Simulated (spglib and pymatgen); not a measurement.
A powder of TbZnSn is hexagonal.

Simulated powder pattern, Cu Kα, λ = 1.54184 Å (kinematic, ideal powder, no thermal factors, no anomalous dispersion; the 18 strongest lines at most, above 1 %, up to 2θ = 90°):

| 2θ (°) | I/Imax (%) |
|---|---|
| 23.02 | 7.7 |
| 28.45 | 15 |
| 32.09 | 100 |
| 40.44 | 57 |
| 44.96 | 6.9 |
| 45.86 | 13 |
| 50.19 | 3.1 |
| 51.10 | 6.6 |
| 52.53 | 25 |
| 62.05 | 16 |
| 62.77 | 5.0 |
| 68.32 | 22 |
| 68.44 | 5.0 |
| 73.55 | 9.5 |
| 74.79 | 4.4 |
| 77.37 | 5.3 |
| 81.37 | 3.4 |
| 87.46 | 6.1 |

Q: Index the lines and give the lattice centring and cell parameters.

A: Centring P, a = b = 4.4609 Å, c = 16.1288 Å, α = β = 90.00°, γ = 120.00°. Lines: 23.02° (1 0 -1 0), 28.45° (1 0 -1 3), 32.09° (1 0 -1 4), 40.44° (1 1 -2 0), 44.96° (0008), 45.86° (1 0 -1 7), 50.19° (2 0 -2 3), 51.10° (1 0 -1 8), 52.53° (2 0 -2 4), 62.05° (1 1 -2 8), 62.77° (2 0 -2 7), 68.32° (2 1 -3 4), 68.44° (1 0 -1 11), 73.55° (3 0 -3 0), 74.79° (1 0 -1 12), 77.37° (2 1 -3 7), 81.37° (2 1 -3 8), 87.46° (2 2 -4 0). The structure behind the pattern has space group P6₃/mmc (No. 194); the lines alone need not fix it.

Coordinates from mp-13163 of the Materials Project (computed, not measured). Analysis: spglib and pymatgen, 0.01 Å.
